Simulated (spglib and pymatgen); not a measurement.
HfZrFe4 in F-43m

```cif
data_Fe16Hf4Zr4
_chemical_formula_sum 'Zr4 Hf4 Fe16'
_space_group_name_H-M_alt 'F-43m'
_space_group_IT_number 216
_space_group_name_Hall 'F -4 2 3'
_cell_length_a 7.05610
_cell_length_b 7.05610
_cell_length_c 7.05610
_cell_angle_alpha 90.000
_cell_angle_beta 90.000
_cell_angle_gamma 90.000
loop_
_atom_site_label
_atom_site_type_symbol
_atom_site_symmetry_multiplicity
_atom_site_Wyckoff_symbol
_atom_site_fract_x
_atom_site_fract_y
_atom_site_fract_z
_atom_site_occupancy
Zr1 Zr 4 c 0.25000 0.25000 0.25000 1
Hf1 Hf 4 a 0.00000 0.00000 0.00000 1
Fe1 Fe 16 e 0.62518 0.62518 0.62518 1
```

Q: What layers does a cut along (001) meet, and what is the surface unit cell?

A: Surface mesh 4.989 Å × 4.989 Å, angle 90.0°, area 24.89 Å². The stacking repeats (up to a lateral shift) every 3.528 Å. Layers (atoms within 0.1 Å grouped), per mesh:

| layer | height (Å) | atoms | gap to next (Å) |
|---|---|---|---|
| 1 | 0.00 | Fe2 | 0.88 |
| 2 | 0.88 | Zr | 0.88 |
| 3 | 1.76 | Fe2 | 0.88 |
| 4 | 2.64 | Hf | 0.88 |

Coordinates from mp-1224188 of the Materials Project (computed, not measured). By spglib and pymatgen, symprec 0.01 Å.
